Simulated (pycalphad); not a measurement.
## Effect of Mg content in Al-Mg-Li

Source of the numbers: pycalphad with the COST 507 light-alloy database (1999); pressure 1 atm. The data set is of 1999 and partly superseded. Amounts are mole fractions of atoms. Kinetics are ignored, which matters at the lower temperatures.

| alloy | liquidus (K) | first solid | solidus (K) | phases at 420 K |
|---|---|---|---|---|
| Al-0.24Mg-3.31Li (at.%) | ___ | fcc | ___ | fcc 0.96, ALLI 0.04 |
| Al-0.35Mg-3.31Li (at.%) | 932 | fcc | 928 | fcc 0.96, ALLI 0.04 |
| Al-0.47Mg-3.31Li (at.%) | 931 | fcc | 926 | fcc 0.96, ALLI 0.04 |
| Al-0.71Mg-3.31Li (at.%) | 930 | fcc | 922 | fcc 0.96, ALLI 0.04 |
| Al-0.94Mg-3.31Li (at.%) | 929 | fcc | 918 | fcc 0.96, ALLI 0.04 |
| Al-1.41Mg-3.31Li (at.%) | 927 | fcc | 910 | fcc 0.96, ALLI 0.04 |

### Question
Fill in the missing entries.

### Answer

- Al-0.24Mg-3.31Li (at.%), liquidus (K): 933
- Al-0.24Mg-3.31Li (at.%), solidus (K): 930

Database names, with the compositions (at.%) that they take in these runs: ALLI: Al 52 Li 47.
